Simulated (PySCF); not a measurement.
Homolysis of single bonds, series silaethenyl-X. Gas-phase values, no solvent. One relaxed conformer stands for each flexible species; it need not be the lowest. Strings in code marks are SMILES.

A: radical fragment (`[C]#N`)
B: radical fragment (`C[S]`)
C: radical fragment (`[BH2]`)

Order them by dipole moment (lowest first) at the level ωB97X-D3(BJ)/def2-TZVP // PBE0-D3(BJ)/def2-TZVP (PySCF 2.14.0).

C (0.54 D), A (1.51 D), B (1.73 D)
